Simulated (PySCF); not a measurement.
Gas-phase reaction: InBr3 + InHCl2 + 3 HBr = 3 Br2 + 2 InH2Cl

Energies from PySCF, thermal terms from the rigid-rotor harmonic-oscillator model, ideal gas at 1 bar. † marks an energy on the PBE0/def2-TZVP geometry and frequencies; other levels use their own. MP2 freezes the core. All species are closed-shell singlets. B3LYP is the form with VWN-RPA correlation. In: scalar-relativistic def2 core potential, no spin-orbit coupling. Br: all electrons, no relativistic terms. InHCl2, InH2Cl: computed as isolated molecules; such fragments, hydroxides, amides, oligomers or adducts are transient or little studied in the gas. MP2 isn't extrapolated to the basis-set limit; its ΔH°(298 K) is 753.5 kJ in def2-SVP and 709.8 kJ in def2-TZVPP. The harmonic model lacks anharmonicity and excited electronic states, which grow with temperature; levels with a mode under 35 cm⁻¹ are left out. Soft modes under 120 cm⁻¹ make the harmonic entropy rough for InBr3, InHCl2.

| level | ΔE electronic, kJ | ΔH°(298 K), kJ | ΔS°(298 K), J/K | ΔG°(1400 K), kJ |
|---|---|---|---|---|
| B3LYP/def2-TZVP† | 623 | 614 | 3 | 614 |
| MP2/def2-TZVPP† | 719 | 710 | 3 | 710 |
| PBE/def2-SVP | 627 | 618 | 3 | 617 |
| PBE/def2-TZVP† | 607 | 599 | 3 | 598 |
| PBE0/def2-SVP† | 669 | 660 | 3 | 660 |
| PBE0/def2-TZVP | 644 | 636 | 3 | 635 |
| LDA/def2-TZVP† | 619 | 611 | 3 | 610 |
ΔH° is lowest at PBE/def2-TZVP† and highest at MP2/def2-TZVPP†. No reference value is set beside these.
